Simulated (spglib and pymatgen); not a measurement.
## K₂CuBr₃ in Pnma

Space group Pnma (No. 62); a = 12.6202 Å, b = 4.3111 Å, c = 13.2214 Å, α = 90.00°, β = 90.00°, γ = 90.00°

```json
[
 {"atom": "K", "site": "4c", "symmetry": ".m.", "x": "0.1766", "y": "0.2500", "z": "0.4840"},
 {"atom": "K", "site": "4c", "symmetry": ".m.", "x": "0.0122", "y": "0.2500", "z": "0.8222"},
 {"atom": "Cu", "site": "4c", "symmetry": ".m.", "x": "0.2545", "y": "0.2500", "z": "0.1972"},
 {"atom": "Br", "site": "4c", "symmetry": ".m.", "x": "0.2248", "y": "0.7500", "z": "0.2905"},
 {"atom": "Br", "site": "4c", "symmetry": ".m.", "x": "0.4398", "y": "0.2500", "z": "0.1384"},
 {"atom": "Br", "site": "4c", "symmetry": ".m.", "x": "0.1326", "y": "0.2500", "z": "0.0537"}
]
```

The cell is strained by -2 % along [010]; perpendicular directions and fractional coordinates are kept.

**Question.** Give the symmetry of the changed crystal and its independent sites.

**Answer.** Orthorhombic, point group mmm (order 8, from 8), Pearson symbol oP24. (No energy is implied.) Sites in one of the equivalent settings:

Space group Pnma (No. 62); a = 12.620 Å, b = 4.225 Å, c = 13.221 Å, α = 90.00°, β = 90.00°, γ = 90.00°

```tsv
atom	site	symmetry	x	y	z
K	4c	.m.	0.1766	0.2500	0.4840
K	4c	.m.	0.0122	0.2500	0.8222
Cu	4c	.m.	0.2545	0.2500	0.1972
Br	4c	.m.	0.2248	0.7500	0.2905
Br	4c	.m.	0.4398	0.2500	0.1384
Br	4c	.m.	0.1326	0.2500	0.0537
```

The structure is the DFT-relaxed one (GGA, GGA+U or r2SCAN) of Materials Project entry mp-571440. Worked out with spglib and pymatgen to 0.01 Å.
